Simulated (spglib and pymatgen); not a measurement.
AgI: a form to analyse

A powder of AgI is tetragonal.

Simulated powder pattern, Cu Kα1, λ = 1.54056 Å (kinematic, ideal powder, no thermal factors, no anomalous dispersion; the 18 strongest lines at most, above 1 %, up to 2θ = 90°):

| 2θ (°) | I/Imax (%) |
|---|---|
| 23.19 | 100 |
| 37.53 | 28 |
| 38.72 | 51 |
| 44.58 | 34 |
| 46.63 | 15 |
| 54.12 | 9.5 |
| 57.66 | 3.9 |
| 59.65 | 7.0 |
| 61.33 | 13 |
| 68.51 | 18 |
| 70.85 | 8.3 |
| 72.64 | 7.7 |
| 74.17 | 3.7 |
| 77.20 | 3.3 |
| 83.05 | 5.4 |
| 84.76 | 5.2 |
| 86.23 | 5.0 |
| 89.16 | 4.7 |

Q: Index the lines and give the lattice centring and cell parameters.

A: Centring I, a = 4.7892 Å, b = 4.7892 Å, c = 6.3895 Å, α = 90.00°, β = 90.00°, γ = 90.00°. Lines: 23.19° (101), 37.53° (200), 38.72° (112), 44.58° (211), 46.63° (103), 54.12° (220), 57.66° (004), 59.65° (301), 61.33° (213), 68.51° (312), 70.85° (204), 72.64° (321), 74.17° (303), 77.20° (105), 83.05° (224), 84.76° (411), 86.23° (323), 89.16° (215). The structure behind the pattern has space group I-4m2 (No. 119); the lines alone need not fix it.

Coordinates from mp-684580 of the Materials Project (computed, not measured). Worked out with spglib and pymatgen to 0.01 Å.
